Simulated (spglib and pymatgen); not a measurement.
Space group R-3, hexagonal axes (No. 148); a = b = 4.9300 Å, c = 13.1825 Å, α = β = 90.00°, γ = 120.00°

```tsv
atom	site	symmetry	x	y	z
Mg	3b	-3.	0.0000	0.0000	0.5000
Mn	3a	-3.	0.0000	0.0000	0.0000
F	18f	1	0.3867	0.0182	0.2538
```

The cell is strained by -2 % along [110]; perpendicular directions and fractional coordinates are kept.

Problem. Which space group has the crystal after this change?

Solution. Triclinic, point group -1 (order 2, from 6), Pearson symbol aP8. Sites in one of the equivalent settings:

Space group P-1 (No. 2); a = 4.8314 Å, b = 4.9055 Å, c = 5.2125 Å, α = 62.23°, β = 62.39°, γ = 60.50°

```
atom  site  symmetry       x       y       z
----  ----  --------  ------  ------  ------
Mg      1h        -1  0.5000  0.5000  0.5000
Mn      1a        -1  0.0000  0.0000  0.0000
F       2i         1  0.2356  0.8853  0.2386
F       2i         1  0.6405  0.2356  0.2386
F       2i         1  0.1147  0.3595  0.7614
```

The structure is the DFT-relaxed one (GGA, GGA+U or r2SCAN) of Materials Project entry mp-1391800. Analysis: spglib and pymatgen, 0.01 Å.
